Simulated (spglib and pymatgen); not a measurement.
Rb2LiCeI6: cubic, a = 12.1963 Å, b = 12.1963 Å, c = 12.1963 Å, α = 90.00°, β = 90.00°, γ = 90.00°.

Compute d for (3 1 -1) and (2 -1 -1) and their interplanar angle.

d(3 1 -1) = 3.677 Å, d(2 -1 -1) = 4.979 Å, angle between normals 42.4°; both lie in the zone [-2 1 -5].

Compute d for (132) and (112) and their interplanar angle.

d(132) = 3.260 Å, d(112) = 4.979 Å, angle between normals 29.2°; both lie in the zone [2 0 -1].

Compute d for (3 -1 3) and (-1 1 0) and their interplanar angle.

d(3 -1 3) = 2.798 Å, d(-1 1 0) = 8.624 Å, angle between normals 130.5°; both lie in the zone [-3 -3 2].

Coordinates from mp-1110750 of the Materials Project (computed, not measured). (spglib and pymatgen; tolerance 0.01 Å.)
